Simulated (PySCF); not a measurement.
Ligand exchange on a metal centre used in film growth or etching (Zr F-OH). All species are isolated molecules in the gas phase. One relaxed conformer stands for each flexible species; it need not be the lowest.

The numbers are results of PySCF 2.14.0 with TPSSh-D3(BJ)/def2-TZVP // r2SCAN-D4/def2-SVP, not measurements. 

```tsv
species	coordination number	charge on the central atom (Mulliken) (e)	LUMO (eV)
0 of 4 F replaced by OH ([Zr(F)4])	4	(withheld)	-1.79
1 of 4 F replaced by OH ([Zr(F)3(OH)])	4	1.82	-1.15
2 of 4 F replaced by OH ([Zr(F)2(OH)2])	4	1.82	-0.61
3 of 4 F replaced by OH ([Zr(F)(OH)3])	4	(withheld)	-0.39
4 of 4 F replaced by OH	4	(withheld)	-0.19
```

Question: Fill in the missing entries.

Answer: 
- 0 of 4 F replaced by OH ([Zr(F)4]), charge on the central atom (Mulliken) (e): 1.81
- 3 of 4 F replaced by OH ([Zr(F)(OH)3]), charge on the central atom (Mulliken) (e): 1.83
- 4 of 4 F replaced by OH, charge on the central atom (Mulliken) (e): 1.85
